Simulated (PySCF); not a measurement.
Gas-phase reaction: 2 CH₃OCH₃ + 2 C₃H₅ (allyl) → 2 C₃H₈O (1-propanol) + C₄H₆ (butadiene)

Energies from PySCF, thermal terms from the rigid-rotor harmonic-oscillator model, ideal gas at 1 bar. The comparison is the NASA 1993 polynomial table, which mixes measured and estimated data. S°(298 K) at PBE0/def2-TZVP differs from the NASA 1993 table for C₃H₅ (allyl) (-17 J/mol/K), C₃H₈O (1-propanol) (-22 J/mol/K); whether the harmonic model or the table's entry is off was not settled. † marks an energy on the PBE0/def2-TZVP geometry and frequencies; other levels use their own. 6-31G* has spherical d functions here. Open shells (unrestricted): C₃H₅ (allyl) (multiplicity 2); the rest are closed-shell singlets. B3LYP is the form with VWN-RPA correlation. No R ln 2 is added for the mirror-image form of C₃H₈O (1-propanol). The harmonic model lacks anharmonicity and excited electronic states, which grow with temperature; levels with a mode under 35 cm⁻¹ are left out. Internal rotation in CH₃OCH₃, C₃H₈O (1-propanol), C₄H₆ (butadiene) is treated as a harmonic vibration of one conformer, which makes the entropy rough. The table's entry may be an old estimate for C₃H₅ (allyl), C₃H₈O (1-propanol) (not checked at source).

log10 K (1 bar standard state):

```json
[
 {"T (K)": "500", "table": "30.3", "B3LYP/6-31G*": "21.1", "B3LYP/def2-TZVP†": "22.8", "BLYP/def2-TZVP†": "21.1"},
 {"T (K)": "600", "table": "23.9", "B3LYP/6-31G*": "16.1", "B3LYP/def2-TZVP†": "17.5", "BLYP/def2-TZVP†": "16.1"},
 {"T (K)": "800", "table": "15.9", "B3LYP/6-31G*": "9.9", "B3LYP/def2-TZVP†": "11.0", "BLYP/def2-TZVP†": "9.9"},
 {"T (K)": "1600", "table": "4.0", "B3LYP/6-31G*": "0.7", "B3LYP/def2-TZVP†": "1.3", "BLYP/def2-TZVP†": "0.8"},
 {"T (K)": "1800", "table": "2.8", "B3LYP/6-31G*": "-0.2", "B3LYP/def2-TZVP†": "0.3", "BLYP/def2-TZVP†": "-0.2"}
]
```
Ten kJ in ΔG° is worth 1.04 decades in K at 500 K and 0.29 at 1800 K.
